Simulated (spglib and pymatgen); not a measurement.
KNbCl6: one structure

```cif
data_Cl12K2Nb2
_chemical_formula_sum 'K2 Nb2 Cl12'
_space_group_name_H-M_alt 'P21'
_space_group_IT_number 4
_space_group_name_Hall 'P 2yb'
_cell_length_a 7.33926
_cell_length_b 10.34925
_cell_length_c 7.36501
_cell_angle_alpha 90.000
_cell_angle_beta 90.033
_cell_angle_gamma 90.000
loop_
_space_group_symop_operation_xyz
  'x, y, z'
  '-x, y+1/2, -z'
loop_
_atom_site_label
_atom_site_type_symbol
_atom_site_symmetry_multiplicity
_atom_site_Wyckoff_symbol
_atom_site_fract_x
_atom_site_fract_y
_atom_site_fract_z
_atom_site_occupancy
K1 K 2 a 0.74437 0.21898 0.31541 1
Nb1 Nb 2 a 0.24744 0.99516 0.23728 1
Cl1 Cl 2 a 0.02123 0.99763 0.47668 1
Cl2 Cl 2 a 0.24811 0.76420 0.24732 1
Cl3 Cl 2 a 0.01786 0.99518 0.01308 1
Cl4 Cl 2 a 0.48066 0.99535 0.01606 1
Cl5 Cl 2 a 0.25247 0.22554 0.25103 1
Cl6 Cl 2 a 0.52417 0.49242 0.52233 1
```

Problem. Treat the ions as point charges K +1, Nb +5, Cl -1: what are the Madelung potentials and the lattice sum per formula unit?

Solution. Ewald energy -123.40 eV per KNbCl6 (-11907 kJ/mol). Potentials: K (2a) -7.18 V, Nb (2a) -34.35 V, Cl (2a at 0.021, 0.998, 0.477) 11.24 V, Cl (2a at 0.248, 0.764, 0.247) 11.38 V, Cl (2a at 0.018, 0.995, 0.013) 11.44 V, Cl (2a at 0.481, 0.995, 0.016) 11.38 V, Cl (2a at 0.252, 0.226, 0.251) 11.31 V, Cl (2a at 0.524, 0.492, 0.522) 11.11 V (zero of potential: the cell average). This is the point-charge term alone, without repulsion, polarisation or covalency.

Structure: Materials Project mp-675801, relaxed with DFT. By spglib and pymatgen, symprec 0.01 Å.
